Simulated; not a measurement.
Molecule: AlCl2, charge 1, multiplicity 1. It need not be the lowest isomer of its formula. 
Structure (B3LYP-D3(BJ)/def2-TZVP minimum search):
```
Al
Cl 1 2.0033
Cl 1 2.0033 2 180.00
```
Charge +1, spin multiplicity 1.

Computed values are from the program. Cores are frozen in the correlated levels unless marked. UHF or UKS for open shells. No spin-orbit coupling. Non-relativistic. Basis-set limits of correlation are two-point, X^-3; Hartree-Fock from the larger set. The bracket is a focal-point correction in the basis named.

Question: What is the vertical ionisation energy (to the doublet) at RI-MP2/CBS(aug-cc-pV(T+d)Z,aug-cc-pV(Q+d)Z)+[CCSD(T)-MP2]/aug-cc-pV(T+d)Z?

Answer: 18.80 eV.

Question: What is the total energy at CCSD(T)/CBS(cc-pV(T+d)Z,cc-pV(Q+d)Z)?

Answer: -1161.3715 Eh.

Question: What is the T1 diagnostic at CCSD/cc-pV(Q+d)Z?

Answer: 0.009.

Question: What is the vertical electron affinity (to the doublet; negative means unbound) at RI-MP2/CBS(aug-cc-pV(T+d)Z,aug-cc-pV(Q+d)Z)+[CCSD(T)-MP2]/aug-cc-pV(T+d)Z?

Answer: 6.69 eV.
